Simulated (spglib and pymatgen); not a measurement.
Simulated powder pattern, Cu Kα, λ = 1.54184 Å (kinematic, ideal powder, no thermal factors, no anomalous dispersion; the 14 strongest lines at most, above 1 %, up to 2θ = 90°):

```tsv
2θ (°)	I/Imax (%)
22.84	100
24.39	68
27.69	24
28.18	40
28.79	25
29.02	28
29.89	37
32.41	27
32.62	22
42.37	26
43.14	23
43.90	29
44.40	28
46.65	27
```

To which candidate does the pattern belong?
A) BaMnGaF7, C2/c (No. 15), a = 14.0100 Å, b = 5.3770 Å, c = 14.9132 Å, α = γ = 90.00°, β = 91.15°
B) BaCaGaF7, P2/c (No. 13), a = 5.4943 Å, b = 5.5241 Å, c = 19.8897 Å, α = γ = 90.00°, β = 103.64°
C) BaCdGaF7, C2/c (No. 15), a = 13.9122 Å, b = 5.3648 Å, c = 15.0110 Å, α = γ = 90.00°, β = 91.78°
D) BaCaCuF7, P2₁/c (No. 14), a = 5.6885 Å, b = 10.4844 Å, c = 9.9608 Å, α = γ = 90.00°, β = 92.07°

B, BaCaGaF7, P2/c (No. 13), a = 5.4943 Å, b = 5.5241 Å, c = 19.8897 Å, α = γ = 90.00°, β = 103.64°

Other candidates: BaCdGaF7, DFT-relaxed, Materials Project mp-621924; BaCaCuF7, DFT-relaxed, Materials Project mp-1044511; BaMnGaF7, DFT-relaxed, Materials Project mp-622203.

Coordinates from mp-8416 of the Materials Project (computed, not measured). (spglib and pymatgen; tolerance 0.01 Å.)
